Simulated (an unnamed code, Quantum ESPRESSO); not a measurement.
# Band offsets of the AlP/Si(110) superlattice, 5 + 5 layers, a = 5.38 Å, part 2 of 7

Aim: valence and conduction offsets of the AlP/Si(110) superlattice, 5 + 5 layers, a = 5.38 Å from the line-up of mean potentials.

Quantum ESPRESSO 7.5; plane-wave DFT, LDA, GBRV ultrasoft pseudopotentials; cross-check by the unnamed code with PAW datasets.

So far. Step 3 (Ground state of bulk AlP): The run needed 8 iterations to bring the estimated error under 1e-07 Ry.

### 4. Bands along a path of bulk AlP

A bands run reads the converged density and follows the path given under K_POINTS.

a.bands.in reads:

```
&control
  prefix = 'a.bands'
  outdir = './out'
  pseudo_dir = './pseudo'
  calculation = 'bands'
/
&system
  ibrav = 0
  nat = 4
  ntyp = 2
  ecutwfc = 40
  ecutrho = 200
  occupations = 'smearing'
  smearing = 'fd'
  degauss = 0.002
  nbnd = 16
/
&electrons
  conv_thr = 1e-07
  mixing_beta = 0.5
  electron_maxstep = 120
/
ATOMIC_SPECIES
  Al  26.9815  al_lda_v1.uspp.F.UPF
  P   30.9738  p_lda_v1.5.uspp.F.UPF
CELL_PARAMETERS angstrom
  5.38000000000000 0.00000000000000 0.00000000000000
  0.00000000000000 3.80423448278363 0.00000000000000
  0.00000000000000 0.00000000000000 3.80423448278363
ATOMIC_POSITIONS crystal
  Al  0.000000000000 0.000000000000 0.000000000000
  P   0.250000000000 0.500000000000 0.000000000000
  Al  0.500000000000 0.500000000000 0.500000000000
  P   0.750000000000 0.000000000000 0.500000000000
K_POINTS crystal_b
6
  0.0000000000 0.0000000000 0.0000000000 20
  1.0000000000 0.0000000000 0.0000000000 1
  0.0000000000 0.0000000000 0.0000000000 20
  0.5000000000 0.0000000000 0.5000000000 1
  0.0000000000 0.0000000000 0.0000000000 20
  0.0000000000 0.5000000000 0.5000000000 1
```

Run with:

```
cp -r out/a.save out/a.bands.save
cp out/a.xml out/a.bands.xml
OMP_NUM_THREADS=1 mpirun -n 2 pw.x -nk 2 -in a.bands.in > a.bands.out
```

Log:

```text
[banner, memory and clock lines left out]
Program PWSCF v.7.5 starts

          URL

     Atomic positions and unit cell read from directory:
     ./out/a.bands.save/

     Found identity + ( -0.5000 -0.5000 -0.5000) symmetry
     This is a supercell, fractional translations are disabled
     Message from routine setup:
     using ibrav=0 with symmetry is DISCOURAGED, use correct ibrav instead

     G-vector sticks info

     bravais-lattice index     =            0
     lattice parameter (alat)  =      10.1667  a.u.
     unit-cell volume          =     525.4283 (a.u.)^3
     number of atoms/cell      =            4
     number of atomic types    =            2
     number of electrons       =        16.00
     number of Kohn-Sham states=           16
     kinetic-energy cutoff     =      40.0000  Ry
     charge density cutoff     =     200.0000  Ry
     Exchange-correlation=  SLA  PZ   NOGX NOGC
                           (   1   1   0   0   0   0   0)

     celldm(1)=  10.166727  celldm(2)=   0.000000  celldm(3)=   0.000000
     celldm(4)=   0.000000  celldm(5)=   0.000000  celldm(6)=   0.000000

     crystal axes: (cart. coord. in units of alat)
               a(1) = (   1.000000   0.000000   0.000000 )
               a(2) = (   0.000000   0.707107   0.000000 )
               a(3) = (   0.000000   0.000000   0.707107 )

     reciprocal axes: (cart. coord. in units 2 pi/alat)
               b(1) = (  1.000000  0.000000  0.000000 )
               b(2) = (  0.000000  1.414214  0.000000 )
               b(3) = (  0.000000  0.000000  1.414214 )

     PseudoPot. # 1 for Al read from file:
     ./pseudo/al_lda_v1.uspp.F.UPF
     Pseudo is Ultrasoft + core correction, Zval =  3.0
     Generated by new atomic code, or converted to UPF format
     Using radial grid of  893 points,  3 beta functions with:
                l(1) =   0
                l(2) =   1
                l(3) =   2
     Q(r) pseudized with  8 coefficients,  rinner =    0.900   0.900   0.900
                                                       0.900   0.900

     PseudoPot. # 2 for P  read from file:
     ./pseudo/p_lda_v1.5.uspp.F.UPF
     Pseudo is Ultrasoft + core correction, Zval =  5.0
     Generated by new atomic code, or converted to UPF format
     Using radial grid of  903 points,  6 beta functions with:
                l(1) =   0
                l(2) =   0
                l(3) =   1
                l(4) =   1
                l(5) =   2
                l(6) =   2
     Q(r) pseudized with  8 coefficients,  rinner =    1.300   1.300   1.300
                                                       1.300   1.300

     atomic species   valence    mass     pseudopotential
     Al                3.00    26.98150     Al( 1.00)
     P                 5.00    30.97380     P ( 1.00)

      8 Sym. Ops. (no inversion) found

   Cartesian axes

     site n.     atom                  positions (alat units)
         1        Al     tau(   1) = (   0.0000000   0.0000000   0.0000000  )
         2        P      tau(   2) = (   0.2500000   0.3535534   0.0000000  )
         3        Al     tau(   3) = (   0.5000000   0.3535534   0.3535534  )
         4        P      tau(   4) = (   0.7500000   0.0000000   0.3535534  )

     number of k points=    63  Fermi-Dirac smearing, width (Ry)=  0.0020
                       cart. coord. in units 2pi/alat
        k(    1) = (   0.0000000   0.0000000   0.0000000), wk =   0.0317460
        k(    2) = (   0.0500000   0.0000000   0.0000000), wk =   0.0317460
        k(    3) = (   0.1000000   0.0000000   0.0000000), wk =   0.0317460
        k(    4) = (   0.1500000   0.0000000   0.0000000), wk =   0.0317460
        k(    5) = (   0.2000000   0.0000000   0.0000000), wk =   0.0317460
        k(    6) = (   0.2500000   0.0000000   0.0000000), wk =   0.0317460
        k(    7) = (   0.3000000   0.0000000   0.0000000), wk =   0.0317460
        k(    8) = (   0.3500000   0.0000000   0.0000000), wk =   0.0317460
        k(    9) = (   0.4000000   0.0000000   0.0000000), wk =   0.0317460
        k(   10) = (   0.4500000   0.0000000   0.0000000), wk =   0.0317460
        k(   11) = (   0.5000000   0.0000000   0.0000000), wk =   0.0317460
        k(   12) = (   0.5500000   0.0000000   0.0000000), wk =   0.0317460
        k(   13) = (   0.6000000   0.0000000   0.0000000), wk =   0.0317460
        k(   14) = (   0.6500000   0.0000000   0.0000000), wk =   0.0317460
        k(   15) = (   0.7000000   0.0000000   0.0000000), wk =   0.0317460
        k(   16) = (   0.7500000   0.0000000   0.0000000), wk =   0.0317460
        k(   17) = (   0.8000000   0.0000000   0.0000000), wk =   0.0317460
        k(   18) = (   0.8500000   0.0000000   0.0000000), wk =   0.0317460
        k(   19) = (   0.9000000   0.0000000   0.0000000), wk =   0.0317460
        k(   20) = (   0.9500000   0.0000000   0.0000000), wk =   0.0317460
        k(   21) = (   1.0000000   0.0000000   0.0000000), wk =   0.0317460
        k(   22) = (   0.0000000   0.0000000   0.0000000), wk =   0.0317460
        k(   23) = (   0.0250000   0.0000000   0.0353553), wk =   0.0317460
        k(   24) = (   0.0500000   0.0000000   0.0707107), wk =   0.0317460
        k(   25) = (   0.0750000   0.0000000   0.1060660), wk =   0.0317460
        k(   26) = (   0.1000000   0.0000000   0.1414214), wk =   0.0317460
        k(   27) = (   0.1250000   0.0000000   0.1767767), wk =   0.0317460
        k(   28) = (   0.1500000   0.0000000   0.2121320), wk =   0.0317460
        k(   29) = (   0.1750000   0.0000000   0.2474874), wk =   0.0317460
        k(   30) = (   0.2000000   0.0000000   0.2828427), wk =   0.0317460
        k(   31) = (   0.2250000   0.0000000   0.3181981), wk =   0.0317460
        k(   32) = (   0.2500000   0.0000000   0.3535534), wk =   0.0317460
        k(   33) = (   0.2750000   0.0000000   0.3889087), wk =   0.0317460
        k(   34) = (   0.3000000   0.0000000   0.4242641), wk =   0.0317460
        k(   35) = (   0.3250000   0.0000000   0.4596194), wk =   0.0317460
        k(   36) = (   0.3500000   0.0000000   0.4949747), wk =   0.0317460
        k(   37) = (   0.3750000   0.0000000   0.5303301), wk =   0.0317460
        k(   38) = (   0.4000000   0.0000000   0.5656854), wk =   0.0317460
        k(   39) = (   0.4250000   0.0000000   0.6010408), wk =   0.0317460
        k(   40) = (   0.4500000   0.0000000   0.6363961), wk =   0.0317460
        k(   41) = (   0.4750000   0.0000000   0.6717514), wk =   0.0317460
        k(   42) = (   0.5000000   0.0000000   0.7071068), wk =   0.0317460
        k(   43) = (   0.0000000   0.0000000   0.0000000), wk =   0.0317460
        k(   44) = (   0.0000000   0.0353553   0.0353553), wk =   0.0317460
[...]
-6.4234  -4.1127  -0.0685   2.6397   3.1275   4.3717   5.1552   5.1552
     6.9837   8.1102   9.0506   9.9687   9.9687  10.0994  13.7189  13.7190

          k = 0.1250 0.0000 0.1768 (  2250 PWs)   bands (ev):

    -6.3583  -4.1633   0.0221   2.4948   3.1830   3.9907   5.1024   5.1024
     7.1205   8.4243   9.0324  10.0629  10.0629  10.3967  13.5848  13.5848

          k = 0.1500 0.0000 0.2121 (  2250 PWs)   bands (ev):

    -6.2795  -4.2189   0.1086   2.3711   3.2498   3.5889   5.0435   5.0436
     7.2613   8.7949   8.9686  10.1589  10.1590  10.7515  13.4753  13.4753

          k = 0.1750 0.0000 0.2475 (  2248 PWs)   bands (ev):

    -6.1876  -4.2771   0.1760   2.2888   3.1774   3.3273   4.9809   4.9810
     7.4083   8.8818   9.2082  10.2463  10.2463  11.1348  13.4067  13.4067

          k = 0.2000 0.0000 0.2828 (  2248 PWs)   bands (ev):

    -6.0833  -4.3359   0.2095   2.2658   2.7638   3.4146   4.9167   4.9167
     7.5640   8.7847   9.6502  10.3145  10.3145  11.5286  13.1042  13.2503

          k = 0.2250 0.0000 0.3182 (  2238 PWs)   bands (ev):

    -5.9677  -4.3935   0.2006   2.3125   2.3539   3.5105   4.8526   4.8527
     7.7290   8.6849  10.1030  10.3557  10.3558  11.9198  12.6291  12.8090

          k = 0.2500 0.0000 0.3536 (  2243 PWs)   bands (ev):

    -5.8419  -4.4486   0.1510   1.9523   2.4271   3.6138   4.7904   4.7905
     7.9028   8.5868  10.3669  10.3669  10.5285  12.2160  12.2959  12.3869

          k = 0.2750 0.0000 0.3889 (  2238 PWs)   bands (ev):

    -5.7075  -4.4999   0.0715   1.5633   2.5989   3.7228   4.7313   4.7313
     8.0827   8.4935  10.3504  10.3505  10.8047  11.9853  11.9870  12.6422

          k = 0.3000 0.0000 0.4243 (  2248 PWs)   bands (ev):

    -5.5668  -4.5469  -0.0252   1.1908   2.8134   3.8352   4.6763   4.6763
     8.2632   8.4069  10.3127  10.3128  10.7295  11.6124  12.1383  12.9402

          k = 0.3250 0.0000 0.4596 (  2252 PWs)   bands (ev):

    -5.4222  -4.5889  -0.1277   0.8390   3.0571   3.9486   4.6263   4.6263
     8.3285   8.4335  10.2617  10.2617  10.4367  11.2665  12.5410  13.1710

          k = 0.3500 0.0000 0.4950 (  2252 PWs)   bands (ev):

    -5.2774  -4.6255  -0.2279   0.5127   3.3180   4.0597   4.5819   4.5819
     8.2593   8.5710  10.1255  10.2047  10.2047  10.9528  12.9930  13.3250

          k = 0.3750 0.0000 0.5303 (  2256 PWs)   bands (ev):

    -5.1370  -4.6565  -0.3198   0.2173   3.5846   4.1650   4.5437   4.5437
     8.2000   8.6330   9.8914  10.1479  10.1479  10.6756  13.3883  13.4103

          k = 0.4000 0.0000 0.5657 (  2250 PWs)   bands (ev):

    -5.0065  -4.6819  -0.3993  -0.0408   3.8441   4.2603   4.5119   4.5120
     8.1509   8.5743   9.7959  10.0960  10.0961  10.4393  13.4471  13.6186

          k = 0.4250 0.0000 0.6010 (  2256 PWs)   bands (ev):

    -4.8929  -4.7017  -0.4635  -0.2541   4.0813   4.3410   4.4870   4.4871
     8.1125   8.4175   9.8231  10.0526  10.0527  10.2486  13.4566  13.6438

          k = 0.4500 0.0000 0.6364 (  2262 PWs)   bands (ev):

    -4.8038  -4.7157  -0.5107  -0.4148   4.2769   4.4026   4.4691   4.4691
     8.0850   8.2417   9.8997  10.0201  10.0201  10.1082  13.4541  13.5633

          k = 0.4750 0.0000 0.6718 (  2262 PWs)   bands (ev):

    -4.7467  -4.7241  -0.5394  -0.5150   4.4081   4.4415   4.4583   4.4583
     8.0684   8.1108   9.9671   9.9999  10.0000  10.0222  13.4493  13.4801

          k = 0.5000 0.0000 0.7071 (  2208 PWs)   bands (ev):

    -4.7269  -4.7269  -0.5491  -0.5491   4.4547   4.4547   4.4547   4.4547
     8.0629   8.0629   9.9931   9.9931   9.9932   9.9932  13.4471  13.4471

          k = 0.0000 0.0000 0.0000 (  2245 PWs)   bands (ev):

    -6.5407  -4.0089  -0.2716   3.0271   3.0271   5.2613   5.2614   5.2614
     6.6188   7.5654   8.7093   9.7660   9.7660   9.7660  14.1053  14.1054

          k = 0.0000 0.0354 0.0354 (  2245 PWs)   bands (ev):

    -6.5309  -4.0074  -0.2638   2.9955   3.0009   5.1997   5.2366   5.2366
     6.6731   7.6199   8.7750   9.7348   9.8035   9.8036  14.0086  14.1174

          k = 0.0000 0.0707 0.0707 (  2247 PWs)   bands (ev):

    -6.5014  -4.0033  -0.2406   2.9058   2.9281   5.0278   5.1651   5.1652
     6.8304   7.7785   8.9570   9.6446   9.9134   9.9134  13.7476  14.1537

          k = 0.0000 0.1061 0.1061 (  2257 PWs)   bands (ev):

    -6.4524  -3.9968  -0.2031   2.7712   2.8226   4.7748   5.0542   5.0543
     7.0762   8.0287   9.2189   9.5048  10.0881  10.0881  13.3872  14.2142

          k = 0.0000 0.1414 0.1414 (  2251 PWs)   bands (ev):

    -6.3842  -3.9885  -0.1527   2.6079   2.7007   4.4692   4.9133   4.9133
     7.3929   8.3553   9.3242   9.5204  10.3179  10.3179  12.9955  14.2987

          k = 0.0000 0.1768 0.1768 (  2260 PWs)   bands (ev):

    -6.2971  -3.9793  -0.0922   2.4323   2.5770   4.1318   4.7519   4.7519
     7.7635   8.7440   9.1203   9.8028  10.5928  10.5928  12.6410  13.9765

          k = 0.0000 0.2121 0.2121 (  2268 PWs)   bands (ev):

    -6.1916  -3.9699  -0.0255   2.2593   2.4627   3.7761   4.5786   4.5786
     8.1715   8.8993   9.1829   9.9962  10.9039  10.9039  12.4072  13.3521

          k = 0.0000 0.2475 0.2475 (  2256 PWs)   bands (ev):

    -6.0684  -3.9615   0.0416   2.1026   2.3663   3.4104   4.4003   4.4003
     8.5981   8.6700   9.6628  10.0166  11.2438  11.2438  12.3836  12.7581

          k = 0.0000 0.2828 0.2828 (  2244 PWs)   bands (ev):

    -5.9283  -3.9547   0.1008   1.9759   2.2937   3.0402   4.2225   4.2226
     8.4383   9.0131   9.8519  10.1767  11.6067  11.6067  12.2243  12.4763

          k = 0.0000 0.3182 0.3182 (  2244 PWs)   bands (ev):

    -5.7723  -3.9503   0.1424   1.8925   2.2487   2.6692   4.0496   4.0496
     8.2088   9.3537   9.5747  10.7191  11.8126  11.8726  11.9879  11.9879

          k = 0.0000 0.3536 0.3536 (  2242 PWs)   bands (ev):

    -5.6019  -3.9488   0.1575   1.8632   2.2334   2.3003   3.8846   3.8847
     7.9843   9.2569   9.4974  11.2776  11.2939  11.6452  12.3840  12.3840

          k = 0.0000 0.3889 0.3889 (  2232 PWs)   bands (ev):

    -5.4190  -3.9503   0.1424   1.8925   1.9359   2.2487   3.7303   3.7303
     7.7673   8.9399   9.3537  10.7191  11.8125  11.8726  12.7925  12.7925

          k = 0.0000 0.4243 0.4243 (  2248 PWs)   bands (ev):

    -5.2258  -3.9547   0.1008   1.5790   1.9759   2.2937   3.5884   3.5884
     7.5597   8.6447   9.0131  10.1767  12.2243  12.4763  13.2115  13.2115

          k = 0.0000 0.4596 0.4596 (  2244 PWs)   bands (ev):

    -5.0255  -3.9615   0.0416   1.2330   2.1025   2.3663   3.4604   3.4605
     7.3639   8.3821   8.5981   9.6628  12.7581  13.0936  13.6397  13.6397

          k = 0.0000 0.4950 0.4950 (  2252 PWs)   bands (ev):

    -4.8225  -3.9699  -0.0254   0.9025   2.2592   2.4627   3.3477   3.3477
     7.1830   8.1568   8.1716   9.1829  13.3520  13.7209  14.0759  14.0759

          k = 0.0000 0.5303 0.5303 (  2244 PWs)   bands (ev):

    -4.6224  -3.9793  -0.0922   0.5936   2.4323   2.5770   3.2510   3.2510
     7.0209   7.7635   7.9701   8.7440  13.9765  14.3541  14.5190  14.5190

          k = 0.0000 0.5657 0.5657 (  2250 PWs)   bands (ev):

    -4.4329  -3.9885  -0.1527   0.3142   2.6079   2.7007   3.1710   3.1710
     6.8815   7.3929   7.8209   8.3554  14.6122  14.9674  14.9674  14.9874

          k = 0.0000 0.6010 0.6010 (  2248 PWs)   bands (ev):

    -4.2642  -3.9968  -0.2031   0.0751   2.7711   2.8226   3.1083   3.1083
     6.7689   7.0762   7.7076   8.0288  15.2390  15.4179  15.4179  15.6102

          k = 0.0000 0.6364 0.6364 (  2242 PWs)   bands (ev):

    -4.1287  -4.0033  -0.2406  -0.1110   2.9058   2.9281   3.0632   3.0633
     6.6863   6.8305   7.6281   7.7785  15.8228  15.8615  15.8615  16.1808

          k = 0.0000 0.6718 0.6718 (  2232 PWs)   bands (ev):

    -4.0399  -4.0074  -0.2637  -0.2303   2.9954   3.0009   3.0361   3.0361
     6.6358   6.6732   7.5810   7.6199  16.2661  16.2661  16.2873  16.4509

          k = 0.0000 0.7071 0.7071 (  2212 PWs)   bands (ev):

    -4.0089  -4.0089  -0.2715  -0.2715   3.0270   3.0270   3.0271   3.0271
     6.6188   6.6188   7.5654   7.5654  16.4783  16.4783  16.4783  16.4783

     XML data file, pseudopotentials, collected wavefunctions

```

This step gave:

| Item | Value |
| --- | --- |
| valence top, on the run's zero | 5.261 eV |
| conduction bottom, on the run's zero | 6.619 eV |
| gap by band count | 1.357 eV |

Band numbers count within the set of bands kept for display; the cell holds two formula units, so the X point along 001 folds onto the zone centre. Electronic bands along the path, in eV, zero at the Fermi level, which the smearing puts inside the gap; v1 is the highest filled band, c1 the lowest empty one:

```csv
point,v4,v3,v2,v1,c1,c2,c3,c4
L,-1.48,-1.48,-1.48,-1.48,2.13,2.13,4.06,4.06
halfway,-3.51,-2.32,-1.15,-1.15,1.97,2.65,4.43,4.43
Γ,-2.91,-0.67,-0.67,-0.67,0.68,1.63,2.77,3.83
halfway,-3.70,-3.64,-2.05,-2.05,2.05,3.32,3.56,5.34
X,-2.91,-2.91,-2.91,-2.91,0.68,0.68,1.63,1.63
```

### 5. Electrostatic potential of bulk AlP

plot_num = 11 writes the bare and Hartree potential, whose mean serves as the common reference.

a.pot.in reads:

```
&inputpp
  prefix = 'a'
  outdir = './out'
  filplot = 'a.pot.dat'
  plot_num = 11
/
```

Run with:

```
OMP_NUM_THREADS=1 mpirun -n 2 pp.x -in a.pot.in > a.pot.out
```

Log:

```text
[banner, memory and clock lines left out]
Program POST-PROC v.7.5 starts

          URL

     ./out/a.save/

     IMPORTANT: XC functional enforced from input :
     Exchange-correlation= PZ
                           (   1   1   0   0   0   0   0)
     Any further DFT definition will be discarded
     Please, verify this is what you really want

     Calling punch_plot, plot_num =  11
     Writing data to file  a.pot.dat
     Message from routine chdens:
     namelist plot not found or invalid, exiting
```

Electrostatic potential energy of an electron; zero at the Fermi level, which the smearing puts inside the gap. Potential energy, planar mean against z:

```csv
z (Å),"potential energy, planar mean (eV)"
0.00,-9.85
0.11,-9.53
0.21,-8.60
0.32,-7.21
0.42,-5.54
0.53,-3.85
0.63,-2.37
0.74,-1.28
0.85,-0.649
0.95,-0.446
1.06,-0.649
1.16,-1.28
1.27,-2.37
1.37,-3.85
1.48,-5.54
1.59,-7.21
1.69,-8.60
1.80,-9.53
1.90,-9.85
2.01,-9.53
2.11,-8.60
2.22,-7.21
2.32,-5.54
2.43,-3.85
2.54,-2.37
2.64,-1.28
2.75,-0.649
2.85,-0.446
2.96,-0.649
3.06,-1.28
3.17,-2.37
3.28,-3.85
3.38,-5.54
3.49,-7.21
3.59,-8.60
3.70,-9.53
```

### 6. Planar and running averages of bulk AlP

A running mean over one period damps the atomic wiggles and leaves the mean of this pseudopotential's potential.

a.avg.in reads:

```
1
a.pot.dat
1.0
40
3
7.1889612863
```

Run with:

```
OMP_NUM_THREADS=1 average.x < a.avg.in > a.avg.out
```

Log:

```text
[banner, memory and clock lines left out]
Program AVERAGE v.7.5 starts

          URL

     Reading header from file  a.pot.dat
     Reading data from file  a.pot.dat
     Output written to file avg.dat

[...]
```

Numbers from this step:

* average.x's running mean over the crystal, on the run's own zero: 1.029 eV
* mean potential by an exact Fourier window over the crystal, on the run's own zero: 1.029 eV

Electrostatic potential energy of an electron; zero at the Fermi level, which the smearing puts inside the gap; window 3.8042 Å. The potential energy, running mean stays at -4.91 eV for z from 0 to 3.71 Å.

[end of part 2 of 7]

[Logs are printed without paths, hosts, clocks, repeated set-up lines and the standing remarks that a program may print on its own settings, such as how far it seeks lower states.]

[Hosts, paths, dates, database ids (printed as entryN), source tags and the programs' standing remarks are cut or masked in the printed files.]

[Maps of the electrostatic potential energy from the unnamed code leave out the sawtooth potential of an applied field or a dipole correction, so their vacuum need not be flat; planar profiles and work functions include it.]
